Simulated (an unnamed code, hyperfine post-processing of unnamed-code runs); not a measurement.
# Fermi-contact shifts in Li4V2SiGeO10, part 2 of 2

Wanted: contact shifts and dipolar anisotropies of 7Li, 29Si and 17O in paramagnetic Li4V2SiGeO10 at 340 K.

DFT, r2SCAN, plane-wave PAW, default files, collinear spin, scalar-relativistic.

So far. Step 2 (The ferromagnetic state): Spin density in the ac plane at fractional y = 0.000, with atoms of Ge and V and O within 0.2 Å of it.

**3. One ion reversed at a time**

Above the ordering point the moments are not free: their couplings set the Weiss constant, which scales every shift. Reversing one ion measures these couplings, and shows at once how much of each shift that ion sends.

File input.yaml:

```yaml
crystal:
  lattice:
    - [6.5140420117, 0.0, 0.0]
    - [0.0, 6.5140420117, 0.0]
    - [0.0, 0.0, 4.5735440073]
  atoms:
    - { symbol: Ge, position: [0.0, 0.0, 0.5] }
    - { symbol: V, position: [0.0, 0.5, 0.4114480303], spin: -0.7 }
    - { symbol: V, position: [0.5, 0.0, 0.5885519697], spin: 0.7 }
    - { symbol: Si, position: [0.5, 0.5, 0.5] }
    - { symbol: O, position: [0.2160266342, 0.0, 0.7310826054] }
    - { symbol: O, position: [0.0, 0.2160266342, 0.2689173946] }
    - { symbol: O, position: [0.0, 0.7839733658, 0.2689173946] }
    - { symbol: O, position: [0.7839733658, 0.0, 0.7310826054] }
    - { symbol: O, position: [0.7047840115, 0.5, 0.2890378219] }
    - { symbol: O, position: [0.5, 0.7047840115, 0.7109621781] }
    - { symbol: O, position: [0.5, 0.2952159885, 0.7109621781] }
    - { symbol: O, position: [0.2952159885, 0.5, 0.2890378219] }
    - { symbol: O, position: [0.0, 0.5, 0.7683931144] }
    - { symbol: O, position: [0.5, 0.0, 0.2316068856] }
    - { symbol: Li, position: [0.744788747, 0.255211253, 0.0] }
    - { symbol: Li, position: [0.744788747, 0.744788747, 0.0] }
    - { symbol: Li, position: [0.255211253, 0.255211253, 0.0] }
    - { symbol: Li, position: [0.255211253, 0.744788747, 0.0] }
magnetization:
  spin_polarized: true
kpoints:
  mp_grid: { grid: [4, 4, 5] }
scf:
  lower_state_search: "off"
  occupations: { method: fermi_dirac, width: 0.02 }
hamiltonian:
  xc: r2scan
output:
  efg:
    contact_densities: true
    quadrupole_moments_barn: { Ge: -0.196, V: -0.052, O: -0.02558, Li: -0.0401 }
  forces: false
```

Run with:

```sh
> dft run input.yaml --threads 8 --pin off --max-ram 16384MiB --backend cpu --events-out ev --progress --plain --runs-dir out
```

Log:

```text
[a pick of lines, long numbers rounded; other set-up, energy and force rows are left out]
[...]
atom   1  Ge V_zz =    +0.375319   η = 0.0000   by run symmetry: allowed   C_q = -1.7787 MHz
[...]
atom   2  V  V_zz =   +10.894485   η = 0.1951   by run symmetry: allowed   C_q = -13.6982 MHz
[...]
atom   3  V  V_zz =   +10.894485   η = 0.1951   by run symmetry: allowed   C_q = -13.6982 MHz
[...]
atom   4  Si V_zz =    +0.521073   η = 0.0000   by run symmetry: allowed
[...]
atom   5  O  V_zz =    +9.516178   η = 0.5750   by run symmetry: allowed   C_q = -5.8860 MHz
[...]
atom   6  O  V_zz =    +9.516178   η = 0.5750   by run symmetry: allowed   C_q = -5.8860 MHz
[...]
atom   7  O  V_zz =    +9.516178   η = 0.5750   by run symmetry: allowed   C_q = -5.8860 MHz
[...]
atom   8  O  V_zz =    +9.516178   η = 0.5750   by run symmetry: allowed   C_q = -5.8860 MHz
[...]
atom   9  O  V_zz =    +6.412560   η = 0.7229   by run symmetry: allowed   C_q = -3.9663 MHz
[...]
atom  10  O  V_zz =    +6.412560   η = 0.7229   by run symmetry: allowed   C_q = -3.9663 MHz
[...]
atom  11  O  V_zz =    +6.412560   η = 0.7229   by run symmetry: allowed   C_q = -3.9663 MHz
[...]
atom  12  O  V_zz =    +6.412560   η = 0.7229   by run symmetry: allowed   C_q = -3.9663 MHz
[...]
atom  13  O  V_zz =    -1.016124   η = 0.2435   by run symmetry: allowed   C_q = +0.6285 MHz
[...]
atom  14  O  V_zz =    -1.016124   η = 0.2435   by run symmetry: allowed   C_q = +0.6285 MHz
[...]
atom  15  Li V_zz =    +0.281145   η = 0.1285   by run symmetry: allowed   C_q = -0.2726 MHz
[...]
atom  16  Li V_zz =    +0.281145   η = 0.1285   by run symmetry: allowed   C_q = -0.2726 MHz
[...]
atom  17  Li V_zz =    +0.281145   η = 0.1285   by run symmetry: allowed   C_q = -0.2726 MHz
[...]
atom  18  Li V_zz =    +0.281145   η = 0.1285   by run symmetry: allowed   C_q = -0.2726 MHz
[...]
```

The job ended after 41 s (8 threads of Arm Neoverse V1, shared host; peak memory 1.9 GiB).

The parallel state has -17301.6159 eV at zero smearing. Each flip reverses one ion with all its periodic images. It gives an energy and, by half the change of the contact field, the share of that set of ions in each shift at 340 K (ppm; atoms of one site can get unlike shares):

```tsv
atom reversed	energy (eV)	change (meV)	Li	Si	O(1)	O(2)	O(3)	Ge
V2	-17301.6147	1.2	106	-29	-83 / 53	-226 / 27	-1820 / 253	184
```

In mean-field theory Θ = ΔE (S + 1) / (6 S k_B): Θ = 7 K. Couplings between an ion and its own images are missing, and in this cell images lie no farther than 1.2 times the shortest distance between magnetic ions, so couplings that may matter are lost and this Θ is not relied on. Θ = 0 is used for the shifts.

**4. The ladder of functionals**

Spin transfer to the ligands hangs on how far the functional delocalises the open shell, so other levels show how much the fields depend on it.

Contact fields (T) with all moments parallel; times on 8 threads of Arm Neoverse V1, shared host. Each level takes the cutoff that its files ask for.

```tsv
level	moment (μB)	time	Li	Si	O(1)	O(2)	O(3)	Ge
r2SCAN	2.00	31 s	0.107	-0.0294	-0.0152	-0.101	-0.795	0.187
PBEsol	2.00	14 s	0.134	-0.0463	-0.262	-0.352	-0.261	0.0938
PBEsol +U V 2 eV	2.00	17 s	0.114	-0.0669	-0.362	-0.443	-0.387	0.121
```

**5. Shifts at temperature**

The shift is δ = B · g μB (S + 1) / (3 k_B (T − Θ)) with g = 2; at 340 K and Θ = 0 K one tesla gives 1976 ppm. The anisotropy is a sum over point dipoles on the V ions, scaled alike; on atoms bound to V, spin in their own p shell adds an anisotropy that this leaves out.

```tsv
site	nucleus	δ_iso (ppm)	reduced anisotropy (ppm)	asymmetry
Li	7Li	212	174	0.97
Si	29Si	-58	-148	0.00
O(1)	17O	-30	436	0.07
O(2)	17O	-200	407	0.11
O(3)	17O	-1570	936	0.00
Ge	73Ge	369	-148	0.00
```

The reduced anisotropy is δ_zz − δ_iso, with zz the principal value farthest from δ_iso. The Weiss constant adds its own doubt: exchange couplings from semilocal functionals can miss even their sign, and a Θ lower by 100 K would lower every shift by 23 %.

**6. What came out**

| Property | Result |
| --- | --- |
| spin of V | 0.50 |
| Weiss constant, mean field (rough, not used) | 7 K |
| 7Li contact shift at 340 K, Θ = 0 K | 212 ppm |
| 29Si contact shift at 340 K, Θ = 0 K | -58 ppm |
| 17O contact shift at 340 K, Θ = 0 K | -30, -200, -1570 ppm |
| 73Ge contact shift at 340 K, Θ = 0 K | 369 ppm |

In words: At 340 K the V moments shift 7Li on Li by 212 ppm, 29Si on Si by -58 ppm, 17O on O(1) by -30 ppm, 17O on O(2) by -200 ppm, 17O on O(3) by -1570 ppm and 73Ge on Ge by 369 ppm, scaled with a pure Curie law. No measured Weiss constant is at hand, and the one from single flips is too rough to scale with, so the shifts are given for a pure Curie law; each 30 K of Θ would move them by about 9 %. Over the levels shown that keep the moment, the field at Li runs from 0.107 T (r2SCAN) to 0.134 T (PBEsol). 1 further run of this session (trial settings, or flips that did not finish) is not shown. The shift of Si is negative: the spin density at the nucleus is opposite to the V moments, the mark of spin polarisation outweighing delocalisation. All this holds only well above the ordering temperature and the strongest exchange, neither of which is computed. The orbital (chemical) shift and the pseudocontact shift from g anisotropy are not included. The moment is taken as spin only; V in this state can carry an orbital part, which tends to lower the real effective moment. For anions bound to the magnetic ion the point-dipole anisotropy lacks the spin in their own p orbitals, and their lines are broad and relax fast. On O(1), O(2) and O(3) total and valence fields differ by over a quarter of the total (by up to 10 times the total); that core part hangs on the functional and on the program's treatment of the cores, and where it exceeds the total neither size nor sign of the shift is settled. The dipole sum is for a spherical crystallite; bulk susceptibility, which broadens real lines, and quadrupolar couplings are left out.

[Logs are printed without paths, hosts, clocks, repeated set-up lines and the standing remarks that a program may print on its own settings, such as how far it seeks lower states.]

[Hosts, paths, dates, database ids (printed as entryN), source tags and the programs' standing remarks are cut or masked in the printed files.]
